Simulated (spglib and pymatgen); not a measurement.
```
CELL_PARAMETERS angstrom
      4.30474     0.00000     0.00000
      0.00000     4.30474     0.00000
      0.00000     0.00000     8.23153
ATOMIC_POSITIONS crystal
  Eu 0.00000 0.00000 0.74045
  Eu 0.00000 0.00000 0.25955
  B  0.50000 0.50000 0.00000
  Pd 0.00000 0.50000 0.00000
  Pd 0.50000 0.00000 0.00000
  Pd 0.00000 0.50000 0.50000
  Pd 0.50000 0.00000 0.50000
  Pd 0.50000 0.50000 0.74202
  Pd 0.50000 0.50000 0.25798
```

Q: Write the same structure as an XYZ file.

A: 
```xyz
9
Lattice="4.3047 0.0000 0.0000 0.0000 4.3047 0.0000 0.0000 0.0000 8.2315" Properties=species:S:1:pos:R:3 pbc="T T T"
Eu     0.0000     0.0000     6.0950
Eu     0.0000     0.0000     2.1365
B      2.1524     2.1524     0.0000
Pd     0.0000     2.1524     0.0000
Pd     2.1524     0.0000     0.0000
Pd     0.0000     2.1524     4.1158
Pd     2.1524     0.0000     4.1158
Pd     2.1524     2.1524     6.1080
Pd     2.1524     2.1524     2.1236
```

The structure is the DFT-relaxed one (GGA, GGA+U or r2SCAN) of Materials Project entry mp-1225365. By spglib and pymatgen, symprec 0.01 Å.
